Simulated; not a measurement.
# A thicker film of CsCaF3 (001), CaF2 faces from two thinner ones

In a field along its normal an insulating film takes a dipole p. Written as a length, p/(ε₀AE), it should grow by 1 − 1/ε for each ångström added.

How it was computed: unnamed code, plane waves with PAW datasets (the program's set soft_2), PBE; perovskite films relaxed at a bulk in-plane lattice constant near the measured one, then held in weak fields of both signs with a dipole correction (A is the cell's area, E the outer field).

```
    run  distance between the outer atoms (Å)  p/(ε₀AE) (Å)
2 units                                 9.213         6.687
3 units                                13.828         9.323
5 units                                23.059             ?
```

**Question.** What value belongs in the row marked “?”, and how far can the other rows tell?

Two rows fix a line: slope = (9.323 − 6.687) / (13.828 − 9.213) = 0.5712, intercept 1.4245. That slope means ε = 1/(1 − 0.5712) = 2.33. At 23.059 it gives 0.5712 × 23.059 + 1.4245 = 14.596 Å, beyond the rows fitted. Rounding of the rows alone allows about ±0.004 Å there; two rows can't show whether the line holds.

The run itself gives 14.596 Å: a miss of 0.000 Å, or 0.0 % of the value. The length is met to within 1 %, though ε is more sensitive than the length: the two thickest films give ε = 2.33.

**Limits.** This is the electronic response alone. A unit is one step of the cut along the normal (a plane, a pair of planes or a cell), and the layers relax along it, away from their bulk spacing where the functional's lattice constant differs from the one held.

Measured cost of this study's runs, whether or not they are used above, all on 4 threads of Arm Neoverse V1, shared host:

| run | level | formula | atoms | k-mesh | cutoff | runs | wall time |
| --- | --- | --- | --- | --- | --- | --- | --- |
| relaxation of atoms | PBE | Cs2Ca3F8 | 13 | 6×6×1 | 420 eV | 3 | 37 to 58 s each |
| SCF | PBE | Cs2Ca3F8 | 13 | 6×6×1 | 420 eV | 2 | 14 to 15 s each |
| relaxation of atoms | PBE | Cs3Ca4F11 | 18 | 6×6×1 | 420 eV | 1 | 1.9 min |
| SCF | PBE | Cs3Ca4F11 | 18 | 6×6×1 | 420 eV | 2 | 27 to 28 s each |
| relaxation of atoms and DOS | PBE | Cs5Ca6F17 | 28 | 6×6×1 | 420 eV | 1 | 5 min |
| SCF | PBE | Cs5Ca6F17 | 28 | 6×6×1 | 420 eV | 2 | 73 to 75 s each |
| relaxation of atoms | PBE | Cs5Ca6F17 | 28 | 6×6×1 | 420 eV | 2 | 3.1 min each |
| SCF and bands | PBE | CsCaF3 | 5 | 6×6×6 | 420 eV | 1 | 2.2 s |
| align-bands (post-processing) | PBE | Cs5Ca6F17 | 28 | – | – | 2 | 0.07 to 0.1 s each |
| SCF | HSE06 | CsCaF3 | 5 | 4×4×4 | 420 eV | 1 | 11 s |

[Logs are printed without paths, hosts, clocks, repeated set-up lines and the standing remarks that a program may print on its own settings, such as how far it seeks lower states.]
